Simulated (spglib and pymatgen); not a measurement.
Space group C2/m (No. 12); a = 10.360 Å, b = 4.112 Å, c = 13.344 Å, α = 90.00°, β = 111.23°, γ = 90.00°

```csv
atom,site,symmetry,x,y,z
Er,4i,m,0.2490,0.5000,0.2297
Er,4i,m,0.0253,0.5000,0.3802
Er,4i,m,0.3996,0.0000,0.0811
Fe,4i,m,0.2469,0.0000,0.4161
Si,4i,m,0.1459,0.0000,0.5437
Si,4i,m,0.1150,0.0000,0.0758
Si,4i,m,0.0560,0.0000,0.2426
```

Question: Decompose the zone-centre vibrations into irreducible representations and say which are IR or Raman active.

Answer: Point group 2/m, 14 atoms in the primitive cell, 42 modes. Γ = 14Ag + 7Bg + 7Au + 14Bu. Acoustic: Au + 2Bu. IR active: 6Au + 12Bu. Raman active: 14Ag + 7Bg. Silent: none. (Labels as in phonopy's character tables, standard setting.)

Coordinates from mp-12837 of the Materials Project (computed, not measured). Worked out with spglib and pymatgen to 0.01 Å.
